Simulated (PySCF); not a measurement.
Gas-phase reaction: CH2NH + CH4 = (CH3)2NH

Computed with PySCF and rigid-rotor harmonic-oscillator thermochemistry at 1 bar. † marks an energy on the PBE0/def2-TZVP geometry and frequencies; other levels use their own. MP2 and CCSD(T) freeze the core. All species are closed-shell singlets. B3LYP is the form with VWN-RPA correlation. CH2NH: computed as isolated molecules; such fragments, hydroxides, amides, oligomers or adducts are transient or little studied in the gas. MP2 isn't extrapolated to the basis-set limit; its ΔH°(298 K) is -38.9 kJ in def2-SVP and -36.5 kJ in def2-TZVPP. CCSD(T) isn't extrapolated to the basis-set limit; its ΔH°(298 K) is -30.3 kJ in def2-SVP and -27.8 kJ in def2-TZVPP. The harmonic model lacks anharmonicity and excited electronic states, which grow with temperature; levels with a mode under 35 cm⁻¹ are left out. Internal rotation in (CH3)2NH is treated as a harmonic vibration of one conformer, which makes the entropy rough.

```
level               ΔE electronic, kJ  ΔH°(298 K), kJ  ΔS°(298 K), J/K  ΔG°(600 K), kJ
------------------  -----------------  --------------  ---------------  --------------
B3LYP/def2-TZVP†                  -32             -18             -142              67
CCSD(T)/def2-SVP†                 -44             -30             -142              55
HF/def2-TZVP†                     -29             -15             -142              71
M06-2X/def2-TZVP†                 -56             -42             -142              43
MP2/def2-SVP†                     -53             -39             -142              46
PBE/def2-SVP                      -62             -49             -142              37
PBE0/def2-QZVP†                   -60             -45             -142              40
PBE0/def2-SVP†                    -73             -59             -142              26
PBE0/def2-TZVP                    -60             -45             -142              40
ωB97X-V/def2-TZVP†                -58             -43             -142              42
```
ΔH° is lowest at PBE0/def2-SVP† and highest at HF/def2-TZVP†. No reference value is set beside these.
